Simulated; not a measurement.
## Convergence series on Nb3Al (Pm-3n, 8 atoms in the cell)

```xyz
8
Lattice="5.2073 0.0000 0.0000 0.0000 5.2073 0.0000 0.0000 0.0000 5.2073" Properties=species:S:1:pos:R:3 pbc="T T T"
Al     0.0000     0.0000     0.0000
Al     2.6037     2.6037     2.6037
Nb     1.3018     0.0000     2.6037
Nb     3.9055     0.0000     2.6037
Nb     2.6037     3.9055     0.0000
Nb     2.6037     1.3018     0.0000
Nb     0.0000     2.6037     3.9055
Nb     0.0000     2.6037     1.3018
```

Method: PBEsol, default PAW files made with PBE (plane waves).

The starting cell comes from a database of computed structures (which also holds hypothetical and non-ambient phases and stackings), without a prior relaxation at this level. Spin polarisation is off. In the base run, with a pressure of about -6 GPa the cell is away from its equilibrium volume at this level. The program's pressure includes its estimate of the finite-basis (Pulay) stress.

Held fixed: hamiltonian.xc = pbesol; hamiltonian.pseudopotentials = {kind: paw} (the program's default PAW files); scf.occupations.method = fermi_dirac; scf.occupations.width = 0.0073 Ry.

ΔF is the free energy per atom less that of the last row (16 16 16).

The series runs over kpoints.mp_grid.grid = 1 1 1; 2 2 2; 3 3 3; 4 4 4; 5 5 5; 6 6 6; 7 7 7; 9 9 9; 10 10 10; 13 13 13; 16 16 16.

Problem. From which setting on does the pressure stay within 0.1 GPa of the last one?

Solution. From kpoints.mp_grid.grid = 6 6 6 on; the one before it is off by 0.17 GPa. The value it settles on is -5.58 GPa at this level of theory and with the other settings as held.

Problem. From which setting on does the energy stay within 0.5 meV/atom of the last one?

Solution. From kpoints.mp_grid.grid = 9 9 9 on; the one before it is off by 1.3 meV/atom.

```
kpoints.mp_grid.grid  ΔF (meV/atom)  pressure (GPa)  k-points  iterations
--------------------  -------------  --------------  --------  ----------
1 1 1                       -1143.2          -18.85         1           7
2 2 2                          80.0           -4.72         4           6
3 3 3                          -4.6           -5.08         4           6
4 4 4                          0.28           -5.84        10           6
5 5 5                           2.3           -5.41        10           6
6 6 6                         -1.77           -5.66        20           6
7 7 7                          1.35           -5.53        20           6
9 9 9                          0.16           -5.59        35           6
10 10 10                       0.00           -5.57        56           6
13 13 13                      -0.06           -5.59        84           6
16 16 16                       0.00           -5.58       165           6
```

Keys are those of the program.
